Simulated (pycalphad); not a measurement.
All values are pycalphad results on the COST 507 light-alloy database (1999) (1 atm), not direct measurements. These are 1990s assessments: newer ones move some temperatures and phases. Kinetics are ignored, which matters at the lower temperatures.

Molar enthalpy of Cu-2.38Ni (at.%) in equilibrium (SER reference):

| T (K) | H (kJ/mol) | phases |
|---|---|---|
| 1950 | 61.70 | LIQUID |
| 1870 | 59.17 | LIQUID |
| 1790 | 56.64 | LIQUID |
| 1710 | 54.10 | LIQUID |
| 1630 | 51.57 | LIQUID |
| 1550 | 49.05 | LIQUID |
| 1470 | 46.52 | LIQUID |
| 1430 | 45.26 | LIQUID |
| 1390 | 44.00 | LIQUID |
| 1350 | 29.31 | FCC_A1 |
| 1310 | 28.12 | FCC_A1 |
| 1230 | 25.74 | FCC_A1 |
| 1150 | 23.39 | FCC_A1 |
| 1070 | 21.07 | FCC_A1 |
| 990 | 18.77 | FCC_A1 |
| 910 | 16.50 | FCC_A1 |
| 830 | 14.25 | FCC_A1 |
| 750 | 12.04 | FCC_A1 |
| 670 | 9.85 | FCC_A1 |
| 590 | 7.70 | FCC_A1 |
| 510 | 5.58 | FCC_A1 |

Cooling from 1390 K to 1350 K, across the freezing range, releases 14.7 kJ/mol, or 232 J/g. The slope is 32 J/(mol K) in the liquid and 30 J/(mol K) just below the solidus, where it includes any heat of precipitation. Liquidus 1372 K, solidus 1367 K. Changes were sought between steps of 40 K, so a narrower field can be missed.

FCC_A1 is fcc.
